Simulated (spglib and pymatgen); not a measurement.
Space group I-4 (No. 82); a = b = 10.3529 Å, c = 5.1662 Å, α = β = γ = 90.00°

```csv
atom,site,symmetry,x,y,z
Nb,8g,1,0.0817,0.0993,0.2605
Nb,8g,1,0.1425,0.4816,0.0149
Nb,8g,1,0.3120,0.2830,0.2477
Si,8g,1,0.2923,0.0315,0.0197
```

Question: Compute the powder pattern for Cu Kα radiation (λ = 1.54184 Å).

Answer: Simulated powder pattern, Cu Kα, λ = 1.54184 Å (kinematic, ideal powder, no thermal factors, no anomalous dispersion; the 30 strongest lines at most, above 1 %, up to 2θ = 90°):

```tsv
2θ (°)	d (Å)	I/Imax (%)	hkl
25.84	3.448	8.3	(121)+(211)
31.17	2.870	23	(301)
35.78	2.510	100	(321)+(231)
36.83	2.440	32	(330)
36.90	2.436	56	(112)
38.90	2.315	35	(420)+(240)
38.97	2.311	14	(202)
39.92	2.258	95	(141)+(411)
42.85	2.110	27	(222)
44.63	2.030	17	(150)+(510)
44.69	2.028	16	(312)+(132)
47.30	1.922	6.3	(501)+(341)
56.97	1.617	13	(161)+(611)
62.16	1.493	6.3	(442)
62.84	1.479	6.9	(361)+(631)
62.93	1.477	17	(323)+(233)
63.54	1.464	16	(550)+(710)
63.59	1.463	15	(532)+(352)
65.00	1.435	10	(602)
65.75	1.420	18	(143)+(413)
67.77	1.383	5.6	(262)+(622)
68.43	1.371	8.9	(721)+(271)
73.30	1.292	8.4	(004)
73.80	1.284	5.4	(561)+(651)
74.49	1.274	15	(552)+(712)
75.81	1.255	7.3	(462)+(642)
76.43	1.246	7.0	(741)+(471)
81.61	1.180	9.5	(831)+(381)
86.24	1.128	6.4	(424)+(244)
89.26	1.097	5.9	(291)+(671)
```

The structure is the DFT-relaxed one (GGA, GGA+U or r2SCAN) of Materials Project entry mp-1205390. Analysis: spglib and pymatgen, 0.01 Å.
